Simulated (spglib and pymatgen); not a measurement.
The cell below is in an arbitrary setting: basis, origin, orientation and order of atoms are not standard.

```cif
data_Nb9O25P
_chemical_formula_sum 'Nb9 O25 P1'
_space_group_name_H-M_alt 'P 1'
_space_group_IT_number 1
_cell_length_a 11.32323
_cell_length_b 15.77767
_cell_length_c 22.31194
_cell_angle_alpha 45.001
_cell_angle_beta 89.999
_cell_angle_gamma 45.834
loop_
_space_group_symop_operation_xyz
  'x, y, z'
loop_
_atom_site_label
_atom_site_type_symbol
_atom_site_fract_x
_atom_site_fract_y
_atom_site_fract_z
_atom_site_occupancy
Nb1 Nb 0.83804 0.39613 0.31374 1
Nb2 Nb 0.81964 0.75383 0.52194 1
Nb3 Nb 0.84044 0.50423 0.09234 1
Nb4 Nb 0.91524 0.10143 0.23944 1
Nb5 Nb 0.81964 0.64023 0.86134 1
Nb6 Nb 0.81584 0.09233 0.40794 1
Nb7 Nb 0.84044 0.84823 0.31174 1
Nb8 Nb 0.81584 0.30933 0.97154 1
Nb9 Nb 0.83804 0.96113 0.08794 1
O1 O 0.86444 0.75653 0.43474 1
O2 O 0.81144 0.06613 0.93974 1
O3 O 0.83364 0.11963 0.31474 1
O4 O 0.84584 0.53613 0.59164 1
O5 O 0.81144 0.34433 0.43534 1
O6 O 0.85704 0.15963 0.71034 1
O7 O 0.79264 0.17823 0.00314 1
O8 O 0.80724 0.91853 0.46644 1
O9 O 0.83984 0.34563 0.14904 1
O10 O 0.84644 0.68043 0.05044 1
O11 O 0.81124 0.00453 0.54294 1
O12 O 0.83984 0.00803 0.25444 1
O13 O 0.79264 0.26983 0.35314 1
O14 O 0.84644 0.66003 0.35964 1
O15 O 0.81124 0.40633 0.83194 1
O16 O 0.89484 0.60623 0.68004 1
O17 O 0.84584 0.80553 0.81784 1
O18 O 0.89484 0.63743 0.77844 1
O19 O 0.76364 0.86703 0.09884 1
O20 O 0.83364 0.24643 0.08254 1
O21 O 0.86444 0.54793 0.99334 1
O22 O 0.80724 0.50033 0.90444 1
O23 O 0.76364 0.63903 0.22844 1
O24 O 0.84984 0.43793 0.21664 1
O25 O 0.84984 0.89573 0.19684 1
P1 P 0.32924 0.18743 0.94644 1
```

Q: Find the space group, the conventional cell and the occupied Wyckoff positions.

A: Monoclinic, point group 2, Pearson symbol mS70; the primitive cell holds 35 atoms. Sites, in one of the equivalent choices of origin:

Space group C2 (No. 5); a = 22.3119 Å, b = 3.8688 Å, c = 15.7773 Å, α = γ = 90.00°, β = 135.00°

| atom | site | symmetry | x | y | z |
|---|---|---|---|---|---|
| Nb | 4c | 1 | 0.1696 | 0.5038 | 0.2825 |
| Nb | 4c | 1 | 0.3871 | 0.4946 | 0.0568 |
| Nb | 2b | 2 | 0.5000 | 0.5424 | 0.5000 |
| Nb | 4c | 1 | 0.3903 | 0.4927 | 0.6085 |
| Nb | 4c | 1 | 0.2817 | 0.5050 | 0.1720 |
| P | 2a | 2 | 0.0000 | 0.2494 | 0.0000 |
| O | 4c | 1 | 0.1546 | 0.9904 | 0.2991 |
| O | 4c | 1 | 0.3556 | 0.0080 | 0.0102 |
| O | 4c | 1 | 0.2190 | 0.5097 | 0.2289 |
| O | 4c | 1 | 0.4901 | 0.4884 | 0.2091 |
| O | 4c | 1 | 0.0492 | 0.4666 | 0.1140 |
| O | 4c | 1 | 0.0648 | 0.0322 | 0.0156 |
| O | 4c | 1 | 0.1131 | 0.4905 | 0.3609 |
| O | 4c | 1 | 0.2478 | 0.0077 | 0.1347 |
| O | 4c | 1 | 0.2792 | 0.4811 | 0.4542 |
| O | 4c | 1 | 0.3250 | 0.5170 | 0.1043 |
| O | 4c | 1 | 0.0527 | 0.0016 | 0.4366 |
| O | 4c | 1 | 0.1161 | 0.0047 | 0.6688 |
| O | 2b | 2 | 0.5000 | 0.0133 | 0.5000 |

Structure: Materials Project mp-1220604, relaxed with DFT. (spglib and pymatgen; tolerance 0.01 Å.)
